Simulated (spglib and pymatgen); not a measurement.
GdZn$_{2}$ in Imma

Space group Imma (No. 74); a = 4.465 Å, b = 7.129 Å, c = 7.591 Å, α = 90.00°, β = 90.00°, γ = 90.00°

```tsv
atom	site	symmetry	x	y	z
Gd	4e	mm2	0.0000	0.2500	0.5325
Zn	8h	m..	0.0000	0.0457	0.1654
```

All Zn atoms are moved by 0.15 Å along [010], the rest is kept.

### Question
Which space group has the crystal after this change?

### Answer
Orthorhombic, point group mm2 (order 4, from 8), Pearson symbol oI12. Sites in one of the equivalent settings:

Space group Ima2 (No. 46); a = 4.465 Å, b = 7.591 Å, c = 7.129 Å, α = 90.00°, β = 90.00°, γ = 90.00°

```csv
atom,site,symmetry,x,y,z
Gd,4b,m..,0.7500,0.2175,0.0000
Zn,4b,m..,0.2500,0.4154,0.1832
Zn,4b,m..,0.2500,0.0846,0.2747
```

The structure is the DFT-relaxed one (GGA, GGA+U or r2SCAN) of Materials Project entry mp-1076988. Worked out with spglib and pymatgen to 0.01 Å.
